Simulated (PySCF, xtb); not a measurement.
Si(CCH)2(H)(OH) (C4H4OSi), SMILES C#C[SiH](O)C#C.

GFN2-xTB (xtb) at its own geometry gives an orbital gap of 5.34 eV and a dipole moment of 1.24 D.

Geometry: TPSSh-D3(BJ)/def2-SVP. The structure was generated by enumeration, and PubChem lists no compound with its InChIKey, so it may never have been made. The values are those of a single conformer.

What does r2SCAN/def2-TZVP in PySCF give? (An estimate is asked for; the answer gives what the named calculation found.)

gap 5.56 eV (levels -7.23 and -1.67 eV), dipole 1.94 D.
